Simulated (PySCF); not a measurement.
Gas-phase reaction: Ga(OH)3 → GaH3 + 3 O

Energies from PySCF, thermal terms from the rigid-rotor harmonic-oscillator model, ideal gas at 1 bar. † marks an energy on the PBE0/def2-TZVP geometry and frequencies. CCSD(T) freezes the core. Open shells (unrestricted): O (multiplicity 3, electronic degeneracy 9); the rest are closed-shell singlets. Spin-orbit splitting is ignored; it lowers the true energy and changes the entropy of O. B3LYP is the form with VWN-RPA correlation. Ga: all electrons, no relativistic terms. Ga(OH)3, GaH3: computed as isolated molecules; such fragments, hydroxides, amides, oligomers or adducts are transient or little studied in the gas. CCSD(T) isn't extrapolated to the basis-set limit; its ΔH°(298 K) is 1466.4 kJ in def2-SVP and 1568.8 kJ in def2-TZVPP. The harmonic model lacks anharmonicity and excited electronic states, which grow with temperature; levels with a mode under 35 cm⁻¹ are left out.

ΔH° and ΔS° at 298 K: B3LYP/def2-TZVP† 1559 kJ, 387 J/K; CCSD(T)/def2-TZVPP† 1569 kJ, 387 J/K; M06-2X/def2-TZVP† 1648 kJ, 387 J/K; PBE/def2-TZVP† 1670 kJ, 387 J/K.

With the heat capacities included, give log10 K (1 bar) at 800, 1000, 1200, 1800, 2000 K from B3LYP/def2-TZVP†, CCSD(T)/def2-TZVPP†, M06-2X/def2-TZVP†, PBE/def2-TZVP†.


| T (K) | B3LYP/def2-TZVP† | CCSD(T)/def2-TZVPP† | M06-2X/def2-TZVP† | PBE/def2-TZVP† |
|---|---|---|---|---|
| 800 | -81.5 | -82.1 | -87.3 | -88.7 |
| 1000 | -61.1 | -61.6 | -65.7 | -66.9 |
| 1200 | -47.5 | -47.9 | -51.4 | -52.3 |
| 1800 | -24.9 | -25.2 | -27.4 | -28.1 |
| 2000 | -20.3 | -20.6 | -22.7 | -23.2 |
